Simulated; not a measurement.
All values below come from CAM-B3LYP-D3(BJ)/def2-TZVP. No frequencies were computed at this level; a stability line speaks of the orbitals, not of the geometry.

Input for the program:
```yaml
crystal:
  periodic: [false, false, false]
  atoms:
    - { symbol: C, position_ang: [0.998952, 0.745266, 0.830924] }
    - { symbol: C, position_ang: [-0.013177, 0.550986, -0.001335] }
    - { symbol: O, position_ang: [-0.380518, 1.412241, -0.986642] }
    - { symbol: C, position_ang: [-0.892923, -0.677899, 0.023973] }
    - { symbol: C, position_ang: [-0.207542, -1.774465, -0.615939] }
    - { symbol: N, position_ang: [0.351372, -2.633236, -1.120865] }
    - { symbol: H, position_ang: [1.247075, 0.0229, 1.584954] }
    - { symbol: H, position_ang: [1.615549, 1.626277, 0.778706] }
    - { symbol: H, position_ang: [0.226854, 2.160896, -1.018677] }
    - { symbol: H, position_ang: [-1.813899, -0.468375, -0.525228] }
    - { symbol: H, position_ang: [-1.131741, -0.96459, 1.05013] }
basis:
  gaussian: { orbitals: def2-tzvp }
hamiltonian:
  xc: cam_b3lyp
  dispersion: d3bj
relax:
  max_steps: 150
```

Output:

```
WARN dft: RAYON_NUM_THREADS=2 ignored (pool sized by the plan → 2); use --threads N
Functional definition: CAM-B3LYP
1246 factors; their error is unknown
382 factors; integrals over basis functions are off by at most 8.4e-7 eV
mean field evaluation 1: about -7756.7403 eV, gradient 6.4e1 eV
mean field evaluation 2: about -7756.1159 eV, gradient 6.8e1 eV
mean field evaluation 4: about -7764.6040 eV, gradient 3.3e0 eV
mean field evaluation 8: about -7764.6260 eV, gradient 3.1e-1 eV
mean field evaluation 16: about -7764.6206 eV, gradient 7.0e-4 eV
mean field -7764.62058756 eV, -285.3445435439 hartree, gradient 3.5e-5 eV, S^2 0.000000; 0 other end points of the search recorded, 0 dependent functions left out
reference -7764.62070932 eV, -285.3445480184 hartree; 22, 22 occupied and 194, 194 virtual orbitals, 1246 factors
relax step   1: F+E_penalty+E_count = -7764.79467911 eV  Δ(F+E_penalty+E_count) = +0.000e0 eV  max|allowed force component| = 4.652e-1 eV/Å  Δτ_max = 0.0000 Å  (32 SCF iters, accepted)
these checks for a lower state are left out or cut short: starts, cluster_reference, orbital_swaps, neighbouring_geometries, increment
1246 factors; their error is unknown
382 factors; integrals over basis functions are off by at most 8.9e-7 eV
mean field -7764.64447412 eV, -285.3454213588 hartree, gradient 2.6e-5 eV, S^2 0.000000; 0 other end points of the search recorded, 0 dependent functions left out
reference -7764.64459632 eV, -285.3454258495 hartree; 22, 22 occupied and 194, 194 virtual orbitals, 1246 factors
relax step   2: F+E_penalty+E_count = -7764.81749852 eV  Δ(F+E_penalty+E_count) = -2.282e-2 eV  max|allowed force component| = 2.262e-1 eV/Å  Δτ_max = 0.0667 Å  (34 SCF iters, accepted)
these checks for a lower state are left out or cut short: starts, cluster_reference, orbital_swaps, neighbouring_geometries, increment
1246 factors; their error is unknown
382 factors; integrals over basis functions are off by at most 9.2e-7 eV
mean field evaluation 32: about -7764.6525 eV, gradient 8.0e-3 eV
mean field -7764.65251725 eV, -285.3457169385 hartree, gradient 2.5e-5 eV, S^2 0.000000; 0 other end points of the search recorded, 0 dependent functions left out
reference -7764.65263984 eV, -285.3457214435 hartree; 22, 22 occupied and 194, 194 virtual orbitals, 1246 factors
relax step   3: F+E_penalty+E_count = -7764.82469802 eV  Δ(F+E_penalty+E_count) = -7.199e-3 eV  max|allowed force component| = 1.362e-1 eV/Å  Δτ_max = 0.0810 Å  (34 SCF iters, accepted)
these checks for a lower state are left out or cut short: starts, cluster_reference, orbital_swaps, neighbouring_geometries, increment
1246 factors; their error is unknown
382 factors; integrals over basis functions are off by at most 9.1e-7 eV
mean field -7764.66044297 eV, -285.3460082033 hartree, gradient 1.1e-5 eV, S^2 0.000000; 0 other end points of the search recorded, 0 dependent functions left out
reference -7764.66056613 eV, -285.3460127293 hartree; 22, 22 occupied and 194, 194 virtual orbitals, 1246 factors
relax step   4: F+E_penalty+E_count = -7764.83223982 eV  Δ(F+E_penalty+E_count) = -7.542e-3 eV  max|allowed force component| = 1.966e-1 eV/Å  Δτ_max = 0.0725 Å  (35 SCF iters, accepted)
these checks for a lower state are left out or cut short: starts, cluster_reference, orbital_swaps, neighbouring_geometries, increment
1246 factors; their error is unknown
382 factors; integrals over basis functions are off by at most 8.4e-7 eV
mean field -7764.66950592 eV, -285.3463412606 hartree, gradient 2.3e-5 eV, S^2 0.000000; 0 other end points of the search recorded, 0 dependent functions left out
reference -7764.66963106 eV, -285.3463458593 hartree; 22, 22 occupied and 194, 194 virtual orbitals, 1246 factors
relax step   5: F+E_penalty+E_count = -7764.84065546 eV  Δ(F+E_penalty+E_count) = -8.416e-3 eV  max|allowed force component| = 7.000e-1 eV/Å  Δτ_max = 0.1951 Å  (41 SCF iters, accepted)
these checks for a lower state are left out or cut short: starts, cluster_reference, orbital_swaps, neighbouring_geometries, increment
1246 factors; their error is unknown
382 factors; integrals over basis functions are off by at most 8.3e-7 eV
mean field -7764.68316739 eV, -285.3468433104 hartree, gradient 2.3e-5 eV, S^2 0.000000; 0 other end points of the search recorded, 0 dependent functions left out
reference -7764.68329229 eV, -285.3468479004 hartree; 22, 22 occupied and 194, 194 virtual orbitals, 1246 factors
relax step   6: F+E_penalty+E_count = -7764.85460493 eV  Δ(F+E_penalty+E_count) = -1.395e-2 eV  max|allowed force component| = 4.097e-1 eV/Å  Δτ_max = 0.0204 Å  (35 SCF iters, accepted)
these checks for a lower state are left out or cut short: starts, cluster_reference, orbital_swaps, neighbouring_geometries, increment
1246 factors; their error is unknown
382 factors; integrals over basis functions are off by at most 8.4e-7 eV
mean field -7764.68990640 eV, -285.3470909645 hartree, gradient 2.6e-5 eV, S^2 0.000000; 0 other end points of the search recorded, 0 dependent functions left out
reference -7764.69003125 eV, -285.3470955525 hartree; 22, 22 occupied and 194, 194 virtual orbitals, 1246 factors
relax step   7: F+E_penalty+E_count = -7764.86122345 eV  Δ(F+E_penalty+E_count) = -6.619e-3 eV  max|allowed force component| = 2.049e-1 eV/Å  Δτ_max = 0.0571 Å  (34 SCF iters, accepted)
these checks for a lower state are left out or cut short: starts, cluster_reference, orbital_swaps, neighbouring_geometries, increment
1246 factors; their error is unknown
382 factors; integrals over basis functions are off by at most 8.4e-7 eV
mean field evaluation 64: about -7764.5058 eV, gradient 9.4e0 eV
mean field -7764.69589176 eV, -285.3473109223 hartree, gradient 1.5e-5 eV, S^2 0.000000; 0 other end points of the search recorded, 0 dependent functions left out
reference -7764.69601669 eV, -285.3473155134 hartree; 22, 22 occupied and 194, 194 virtual orbitals, 1246 factors
relax step   8: F+E_penalty+E_count = -7764.86725324 eV  Δ(F+E_penalty+E_count) = -6.030e-3 eV  max|allowed force component| = 1.550e-1 eV/Å  Δτ_max = 0.1466 Å  (34 SCF iters, accepted)
these checks for a lower state are left out or cut short: starts, cluster_reference, orbital_swaps, neighbouring_geometries, increment
1246 factors; their error is unknown
382 factors; integrals over basis functions are off by at most 8.3e-7 eV
mean field -7764.69939184 eV, -285.3474395477 hartree, gradient 2.5e-5 eV, S^2 0.000000; 0 other end points of the search recorded, 0 dependent functions left out
reference -7764.69951550 eV, -285.3474440921 hartree; 22, 22 occupied and 194, 194 virtual orbitals, 1246 factors
relax step   9: F+E_penalty+E_count = -7764.87098783 eV  Δ(F+E_penalty+E_count) = -3.735e-3 eV  max|allowed force component| = 1.700e-1 eV/Å  Δτ_max = 0.0823 Å  (33 SCF iters, accepted)
these checks for a lower state are left out or cut short: starts, cluster_reference, orbital_swaps, neighbouring_geometries, increment
1246 factors; their error is unknown
382 factors; integrals over basis functions are off by at most 8.3e-7 eV
mean field -7764.70066176 eV, -285.3474862164 hartree, gradient 2.2e-5 eV, S^2 0.000000; 0 other end points of the search recorded, 0 dependent functions left out
reference -7764.70078549 eV, -285.3474907637 hartree; 22, 22 occupied and 194, 194 virtual orbitals, 1246 factors
relax step  10: F+E_penalty+E_count = -7764.87217612 eV  Δ(F+E_penalty+E_count) = -1.188e-3 eV  max|allowed force component| = 5.175e-2 eV/Å  Δτ_max = 0.0149 Å  (35 SCF iters, accepted)
these checks for a lower state are left out or cut short: starts, cluster_reference, orbital_swaps, neighbouring_geometries, increment
1246 factors; their error is unknown
382 factors; integrals over basis functions are off by at most 8.4e-7 eV
mean field -7764.69816640 eV, -285.3473945137 hartree, gradient 2.2e-5 eV, S^2 0.000000; 0 other end points of the search recorded, 0 dependent functions left out
reference -7764.69829013 eV, -285.3473990608 hartree; 22, 22 occupied and 194, 194 virtual orbitals, 1246 factors
relax step  11: F+E_penalty+E_count = -7764.86966894 eV  Δ(F+E_penalty+E_count) = +2.507e-3 eV  max|allowed force component| = 3.564e-1 eV/Å  Δτ_max = 0.0253 Å  (35 SCF iters, rejected (line search))
these checks for a lower state are left out or cut short: starts, cluster_reference, orbital_swaps, neighbouring_geometries, increment
1246 factors; their error is unknown
382 factors; integrals over basis functions are off by at most 8.3e-7 eV
mean field evaluation 96: about -7764.7010 eV, gradient 7.9e-3 eV
mean field -7764.70098521 eV, -285.3474981031 hartree, gradient 2.2e-5 eV, S^2 0.000000; 0 other end points of the search recorded, 0 dependent functions left out
reference -7764.70110889 eV, -285.3475026484 hartree; 22, 22 occupied and 194, 194 virtual orbitals, 1246 factors
relax step  12: F+E_penalty+E_count = -7764.87245371 eV  Δ(F+E_penalty+E_count) = -2.776e-4 eV  max|allowed force component| = 1.206e-2 eV/Å  Δτ_max = 0.0124 Å  (35 SCF iters, accepted)
these checks for a lower state are left out or cut short: starts, cluster_reference, orbital_swaps, neighbouring_geometries, increment
1246 factors; their error is unknown
382 factors; integrals over basis functions are off by at most 8.3e-7 eV
mean field -7764.70101547 eV, -285.3474992150 hartree, gradient 2.2e-5 eV, S^2 0.000000; 0 other end points of the search recorded, 0 dependent functions left out
reference -7764.70113912 eV, -285.3475037592 hartree; 22, 22 occupied and 194, 194 virtual orbitals, 1246 factors
relax step  13: F+E_penalty+E_count = -7764.87248052 eV  Δ(F+E_penalty+E_count) = -2.682e-5 eV  max|allowed force component| = 1.038e-2 eV/Å  Δτ_max = 0.0065 Å  (36 SCF iters, accepted)
these checks for a lower state are left out or cut short: starts, cluster_reference, orbital_swaps, neighbouring_geometries, increment
1246 factors; their error is unknown
382 factors; integrals over basis functions are off by at most 8.3e-7 eV
mean field -7764.70103127 eV, -285.3474997958 hartree, gradient 2.2e-5 eV, S^2 0.000000; 0 other end points of the search recorded, 0 dependent functions left out
reference -7764.70115491 eV, -285.3475043395 hartree; 22, 22 occupied and 194, 194 virtual orbitals, 1246 factors
relax step  14: F+E_penalty+E_count = -7764.87249004 eV  Δ(F+E_penalty+E_count) = -9.516e-6 eV  max|allowed force component| = 5.439e-3 eV/Å  Δτ_max = 0.0030 Å  (36 SCF iters, accepted)
1246 factors; their error is unknown
382 factors; integrals over basis functions are off by at most 8.3e-7 eV
mean field evaluation 128: about -7764.7065 eV, gradient 9.5e-2 eV
mean field -7764.70103127 eV, -285.3474997958 hartree, gradient 2.2e-5 eV, S^2 0.000000; 1 other end points of the search recorded, 0 dependent functions left out
reference -7764.70115491 eV, -285.3475043395 hartree; 22, 22 occupied and 194, 194 virtual orbitals, 1246 factors
Total energy: -7764.87261368 eV, -285.3538053331 hartree
Atom 0 at     0.859316     0.934976     0.991878 Å, force     0.001378     0.001926     0.000792 eV/Å
Atom 1 at     0.072710     0.507494     0.017815 Å, force    -0.002436    -0.004911    -0.000453 eV/Å
Atom 2 at    -0.112128     1.124578    -1.173698 Å, force     0.000842     0.001356    -0.000842 eV/Å
Atom 3 at    -0.762736    -0.737322     0.098993 Å, force    -0.001556     0.001131    -0.001897 eV/Å
Atom 4 at    -0.361531    -1.746053    -0.878196 Å, force     0.005439    -0.002924     0.004978 eV/Å
Atom 5 at    -0.045984    -2.549445    -1.627978 Å, force    -0.003250     0.002567    -0.002345 eV/Å
Atom 6 at     0.955213     0.373285     1.907259 Å, force    -0.000270    -0.000373     0.000069 eV/Å
Atom 7 at     1.431279     1.848687     0.899137 Å, force     0.000144    -0.000195    -0.000124 eV/Å
Atom 8 at     0.464711     1.892582    -1.245513 Å, force    -0.000270     0.000838    -0.000184 eV/Å
Atom 9 at    -1.808226    -0.480984    -0.085619 Å, force    -0.000027    -0.000020    -0.000323 eV/Å
Atom 10 at    -0.692622    -1.167796     1.095924 Å, force     0.000006     0.000605     0.000328 eV/Å
Dipole moment:    -0.054287     0.732540     0.590240 e Å
```

Cost: roughly 70 core-seconds.
